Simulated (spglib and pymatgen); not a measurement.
# LiMnAsO5 structure problem

Data:

```xyz
16
Lattice="5.2935 0.0000 0.0000 -1.2292 5.3082 0.0000 -1.9117 -2.4199 6.3462" Properties=species:S:1:pos:R:3 pbc="T T T"
Li     1.3691     2.5434     4.6530
Li     0.7835     0.3449     1.6932
Mn    -0.6146     2.6541     0.0000
Mn    -1.5704     1.4441     3.1731
As     0.0093    -0.9996     4.8307
As     2.1434     3.8879     1.5155
O      1.0207     3.6375     0.2399
O      1.1319    -0.7493     6.1063
O      2.7365     0.0143     2.2370
O     -0.5839     2.8739     4.1091
O      2.2631     2.6786     2.7492
O     -0.1105     0.2097     3.5970
O      3.6792     4.1785     0.7742
O     -1.5266    -1.2902     5.5719
O      2.6382     1.0630     4.6695
O     -0.4856     1.8252     1.6767
```

Question: Determine the space group and list the independent atoms.

Answer: Triclinic, point group -1, Pearson symbol aP16; the primitive cell holds 16 atoms. Sites, in one of the equivalent choices of origin:

Space group P-1 (No. 2); a = 5.293 Å, b = 5.449 Å, c = 7.056 Å, α = 105.84°, β = 105.72°, γ = 103.04°

```json
[
 {"atom": "Li", "site": "2i", "symmetry": "1", "x": "0.2877", "y": "0.1866", "z": "0.2668"},
 {"atom": "Mn", "site": "1c", "symmetry": "-1", "x": "0.0000", "y": "0.5000", "z": "0.0000"},
 {"atom": "Mn", "site": "1g", "symmetry": "-1", "x": "0.0000", "y": "0.5000", "z": "0.5000"},
 {"atom": "As", "site": "2i", "symmetry": "1", "x": "0.3135", "y": "0.1587", "z": "0.7612"},
 {"atom": "O", "site": "2i", "symmetry": "1", "x": "0.3696", "y": "0.7025", "z": "0.0378"},
 {"atom": "O", "site": "2i", "symmetry": "1", "x": "0.6822", "y": "0.1634", "z": "0.3525"},
 {"atom": "O", "site": "2i", "symmetry": "1", "x": "0.2530", "y": "0.2979", "z": "0.5668"},
 {"atom": "O", "site": "2i", "symmetry": "1", "x": "0.0652", "y": "0.1572", "z": "0.8780"},
 {"atom": "O", "site": "2i", "symmetry": "1", "x": "0.1115", "y": "0.4643", "z": "0.2642"}
]
```

Coordinates from mp-1105934 of the Materials Project (computed, not measured). Worked out with spglib and pymatgen to 0.01 Å.
